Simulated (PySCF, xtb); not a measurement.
Nb(S)(Cl)2(Me) (CH3Cl2NbS), SMILES [CH3][Nb](=[S])([Cl])[Cl], multiplicity 1.

Harmonic wavenumbers (cm⁻¹) from GFN2-xTB (xtb) at its own minimum, in rising order: 74, 92, 94, 101, 112, 138, 313, 378, 384, 487, 644, 685, 1273, 1441, 1449, 2919, 2929, 2935.

Problem. What does B3LYP-D3(BJ)/def2-SVP (PySCF 2.14.0) give at its own minimum? (The exact figures need the calculation; the answer reports its results.)

Solution. 98, 126, 133, 143, 159, 176, 389, 424, 523, 537, 563, 629, 1169, 1384, 1388, 3002, 3106, 3119. Paired by order, the mean absolute difference is 74 cm⁻¹ and the zero-point energies are 23.5 and 24.4 kcal/mol.
